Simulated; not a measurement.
# A thicker film of SrHfO3 (001), SrO faces from two thinner ones

In a field along its normal an insulating film takes a dipole p. Written as a length, p/(ε₀AE), it should grow by 1 − 1/ε for each ångström added.

Set-up. Plane waves with PAW datasets (the program's set soft_2), PBEsol; perovskite films relaxed at a bulk in-plane lattice constant near the measured one, then held in weak fields of both signs with a dipole correction (A is the cell's area, E the outer field).

```tsv
run	distance between the outer atoms (Å)	p/(ε₀AE) (Å)
2 units	8.263	8.561
3 units	12.381	11.714
5 units	20.613	?
```

Q: Estimate the withheld value from the rows shown.

Two rows fix a line: slope = (11.714 − 8.561) / (12.381 − 8.263) = 0.7657, intercept 2.2339. That slope means ε = 1/(1 − 0.7657) = 4.27. At 20.613 it gives 0.7657 × 20.613 + 2.2339 = 18.017 Å, beyond the rows fitted. Rounding of the rows alone allows about ±0.004 Å there; two rows can't show whether the line holds.

The run itself gives 18.093 Å: a miss of +0.076 Å, or 0.4 % of the value. The length is met to within 1 %, though ε is more sensitive than the length: the two thickest films give ε = 4.44.

**Limits.** This is the electronic response alone. A unit is one step of the cut along the normal (a plane, a pair of planes or a cell), and the layers relax along it, away from their bulk spacing where the functional's lattice constant differs from the one held.

Wall times in the study that this comes from, which may hold more runs than are used here (PBEsol, k-mesh 6×6×1, cutoff 420 eV), all on 4 threads of Arm Neoverse V1, shared host:

| run | formula | atoms | runs | wall time |
| --- | --- | --- | --- | --- |
| relaxation of atoms | Sr3Hf2O7 | 12 | 3 | 53 to 93 s each |
| SCF | Sr3Hf2O7 | 12 | 2 | 17 to 19 s each |
| relaxation of atoms | Sr4Hf3O10 | 17 | 1 | 3.3 min |
| SCF | Sr4Hf3O10 | 17 | 2 | 35 to 36 s each |
| relaxation of atoms and DOS | Sr6Hf5O16 | 27 | 1 | 5.5 min |
| SCF | Sr6Hf5O16 | 27 | 2 | 78 s each |
| relaxation of atoms | Sr6Hf5O16 | 27 | 2 | 4.8 min each |

[Logs are printed without paths, hosts, clocks, repeated set-up lines and the standing remarks that a program may print on its own settings, such as how far it seeks lower states.]
